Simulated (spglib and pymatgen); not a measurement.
**KSb₅O₁₃: a form to analyse**

Space group P2₁/m (No. 11); a = 5.5605 Å, b = 16.8467 Å, c = 5.5716 Å, α = 90.00°, β = 107.24°, γ = 90.00°

```csv
atom,site,symmetry,x,y,z
K,2e,m,0.8778,0.2500,0.1352
Sb,4f,1,0.6143,0.0771,0.3854
Sb,2a,-1,0.0000,0.0000,0.0000
Sb,4f,1,0.2325,0.1382,0.7687
O,2e,m,0.1830,0.2500,0.8114
O,4f,1,0.4475,0.1496,0.5547
O,4f,1,0.0147,0.1129,0.9840
O,4f,1,0.3097,0.0002,0.3110
O,4f,1,0.0678,0.6315,0.5236
O,4f,1,0.5233,0.1332,0.0706
O,4f,1,0.2278,0.0101,0.7765
```

Q: With the formal charges K +1, Sb +5, O -2, give the electrostatic site potentials and the Ewald energy per formula unit.

A: Ewald energy -982.10 eV per KSb5O13 (-94759 kJ/mol). Potentials: K (2e) -17.77 V, Sb (4f at 0.614, 0.077, 0.385) -49.56 V, Sb (2a) -47.23 V, Sb (4f at 0.232, 0.138, 0.769) -52.00 V, O (2e) 22.44 V, O (4f at 0.448, 0.150, 0.555) 24.38 V, O (4f at 0.015, 0.113, 0.984) 25.73 V, O (4f at 0.310, 0.000, 0.311) 31.65 V, O (4f at 0.068, 0.631, 0.524) 24.88 V, O (4f at 0.523, 0.133, 0.071) 24.79 V, O (4f at 0.228, 0.010, 0.777) 31.02 V (zero of potential: the cell average). This is the point-charge term alone, without repulsion, polarisation or covalency.

Structure: Materials Project mp-1223385, relaxed with DFT. By spglib and pymatgen, symprec 0.01 Å.
